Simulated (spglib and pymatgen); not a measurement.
```cif
data_Ga6O18Sc6
_chemical_formula_sum 'Sc6 Ga6 O18'
_space_group_name_H-M_alt 'P63cm'
_space_group_IT_number 185
_space_group_name_Hall 'P 6c -2'
_cell_length_a 5.73468
_cell_length_b 5.73468
_cell_length_c 11.53189
_cell_angle_alpha 90.000
_cell_angle_beta 90.000
_cell_angle_gamma 120.000
loop_
_atom_site_label
_atom_site_type_symbol
_atom_site_symmetry_multiplicity
_atom_site_Wyckoff_symbol
_atom_site_fract_x
_atom_site_fract_y
_atom_site_fract_z
_atom_site_occupancy
Sc1 Sc 4 b 0.33333 0.66667 0.23778 1
Sc2 Sc 2 a 0.00000 0.00000 0.27642 1
Ga1 Ga 6 c 0.33401 0.33401 0.50334 1
O1 O 6 c 0.30551 0.30551 0.67040 1
O2 O 6 c 0.36170 0.36170 0.33835 1
O3 O 4 b 0.33333 0.66667 0.02476 1
O4 O 2 a 0.00000 0.00000 0.47704 1
```

**Question.** Compute the powder pattern for Cu Kα radiation (λ = 1.54184 Å).

**Answer.** Simulated powder pattern, Cu Kα, λ = 1.54184 Å (kinematic, ideal powder, no thermal factors, no anomalous dispersion; the 30 strongest lines at most, above 1 %, up to 2θ = 90°):

```csv
2θ (°),d (Å),I/Imax (%),hkl
15.37,5.766,12,(0002)
23.64,3.763,2.2,(1 0 -1 2)
31.02,2.883,37,(0004)
32.17,2.783,100,(1 1 -2 1)
34.95,2.567,42,(1 1 -2 2)
39.20,2.298,13,(1 1 -2 3)
39.51,2.281,2.3,(2 0 -2 2)
44.57,2.033,3.4,(1 1 -2 4)
47.29,1.922,5.9,(0006)
50.80,1.797,25,(1 1 -2 5)
50.95,1.792,3.1,(1 0 -1 6)
51.18,1.785,1.0,(2 1 -3 2)
55.51,1.655,41,(3 0 -3 0)
57.75,1.597,16,(1 1 -2 6)
57.96,1.591,3.3,(3 0 -3 2)
60.96,1.520,1.6,(2 0 -2 6)
64.66,1.441,2.9,(0008)
64.96,1.436,25,(3 0 -3 4)
65.33,1.428,11,(1 1 -2 7)
65.62,1.423,11,(2 2 -4 1)
67.30,1.391,6.5,(2 2 -4 2)
70.05,1.343,3.2,(2 2 -4 3)
70.07,1.343,2.0,(2 1 -3 6)
75.85,1.254,6.6,(3 0 -3 6)
78.57,1.218,6.1,(2 2 -4 5)
82.45,1.170,2.0,(1 1 -2 9)
84.26,1.149,4.9,(2 2 -4 6)
86.68,1.123,1.1,(1 0 -1 10)
87.03,1.120,1.0,(3 1 -4 6)
```

Coordinates from mp-769079 of the Materials Project (computed, not measured). (spglib and pymatgen; tolerance 0.01 Å.)
